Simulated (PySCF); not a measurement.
Gas-phase reaction: 2 SnCl3 + 2 HCl ⇌ 2 SnHCl + 3 Cl2

Method: PySCF energies plus ideal-gas RRHO corrections (1 bar). † marks an energy on the PBE0/def2-TZVP geometry and frequencies; other levels use their own. Open shells (unrestricted): SnCl3 (multiplicity 2); the rest are closed-shell singlets. Sn: scalar-relativistic def2 core potential, no spin-orbit coupling. SnCl3, SnHCl: computed as isolated molecules; such fragments, hydroxides, amides, oligomers or adducts are transient or little studied in the gas.

HF/def2-TZVP† gives ΔH°(298 K) = 837 kJ.

What do PBE0/def2-TZVP, PBE0/def2-SVP†, PBE0/def2-QZVP† give?

PBE0/def2-TZVP: 757 kJ; PBE0/def2-SVP†: 808 kJ; PBE0/def2-QZVP†: 760 kJ. For scale, ΔH°(298 K) is 837 kJ at this level, 752 kJ at ωB97M-V/def2-TZVP†, and runs from 458 to 874 kJ over the 17 levels computed.
